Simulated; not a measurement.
Some atoms of an NVE trajectory of AlN (zinc blende; a metastable form), cell Al32N32, started from the crystal [in the run: it stayed crystalline; mean temperature 286 K (target 300 K); density 3.17 g/cm³, volume +2 % from the start crystal's]; time step 1.0 fs, velocity Verlet. Level of theory: PBE (plane waves, PAW). On the run's last frame a denser k-mesh moved the forces by 0.011 eV/Å rms, the static pressure by 0.16 GPa and the free energy by -15 meV/atom, which is about how far such values are converged.

```json
[
 {"atom": "Al7", "mass (u)": "26.982", "x y z (Å)": "2.39192 0.11769 2.01880", "v (Å/fs)": "0.002902 0.001495 0.005046", "F (eV/Å)": "-0.4668 0.6073 0.4331"},
 {"atom": "Al13", "mass (u)": "26.982", "x y z (Å)": "0.22895 0.11468 4.32464", "v (Å/fs)": "-0.001287 0.003214 0.000621", "F (eV/Å)": "0.2805 0.1532 -0.3912"},
 {"atom": "Al40", "mass (u)": "26.982", "x y z (Å)": "6.80201 2.41549 -0.14260", "v (Å/fs)": "-0.002326 0.001737 -0.001708", "F (eV/Å)": "-0.7128 -0.9864 0.0940"},
 {"atom": "N49", "mass (u)": "14.007", "x y z (Å)": "5.65540 5.72803 3.10609", "v (Å/fs)": "0.001353 0.002722 0.005029", "F (eV/Å)": "-0.2317 -0.2571 0.2642"},
 {"atom": "N50", "mass (u)": "14.007", "x y z (Å)": "5.66277 7.91385 1.00921", "v (Å/fs)": "0.003787 -0.001015 -0.004044", "F (eV/Å)": "1.2947 -0.2742 -0.0001"},
 {"atom": "Al53", "mass (u)": "26.982", "x y z (Å)": "4.55293 4.58304 -0.10565", "v (Å/fs)": "-0.005128 0.002200 -0.000633", "F (eV/Å)": "0.6558 -0.1788 -0.8691"}
]
```

Problem. Give their positions one step later.

Solution. x' = x + vΔt + FΔt²/(2m), with 1 eV/(Å·u) = 0.0096485 Å/fs².
| atom | x' y' z' (Å) |
|---|---|
| Al7 | 2.39473 0.11929 2.02393 |
| Al13 | 0.22772 0.11792 4.32519 |
| Al40 | 6.79956 2.41705 -0.14429 |
| N49 | 5.65668 5.73066 3.11121 |
| N50 | 5.66700 7.91274 1.00517 |
| Al53 | 4.54792 4.58521 -0.10644 |
